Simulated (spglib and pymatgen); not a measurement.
## PrAgPb: one structure

A powder of PrAgPb is hexagonal.

Simulated powder pattern, Co Kα, λ = 1.79026 Å (kinematic, ideal powder, no thermal factors, no anomalous dispersion; the 18 strongest lines at most, above 1 %, up to 2θ = 90°):

| 2θ (°) | I/Imax (%) |
|---|---|
| 26.55 | 8.5 |
| 27.90 | 28 |
| 36.42 | 100 |
| 43.09 | 86 |
| 47.71 | 27 |
| 51.33 | 9.1 |
| 52.12 | 5.7 |
| 54.67 | 6.5 |
| 57.66 | 27 |
| 60.77 | 1.1 |
| 66.22 | 11 |
| 69.86 | 5.2 |
| 72.03 | 18 |
| 74.61 | 26 |
| 75.46 | 12 |
| 78.99 | 16 |
| 82.33 | 12 |
| 85.09 | 2.4 |

**Question.** Index the lines and give the lattice centring and cell parameters.

**Answer.** Centring P, a = 4.875 Å, b = 4.875 Å, c = 7.797 Å, α = 90.00°, β = 90.00°, γ = 120.00°. Lines: 26.55° (0002), 27.90° (1 0 -1 1), 36.42° (1 0 -1 2), 43.09° (1 1 -2 0), 47.71° (1 0 -1 3), 51.33° (1 1 -2 2), 52.12° (2 0 -2 1), 54.67° (0004), 57.66° (2 0 -2 2), 60.77° (1 0 -1 4), 66.22° (2 0 -2 3), 69.86° (2 1 -3 1), 72.03° (1 1 -2 4), 74.61° (2 1 -3 2), 75.46° (1 0 -1 5), 78.99° (3 0 -3 0), 82.33° (2 1 -3 3), 85.09° (3 0 -3 2). The structure behind the pattern has space group P6₃mc (No. 186); the lines alone need not fix it.

Coordinates from mp-19712 of the Materials Project (computed, not measured). Worked out with spglib and pymatgen to 0.01 Å.
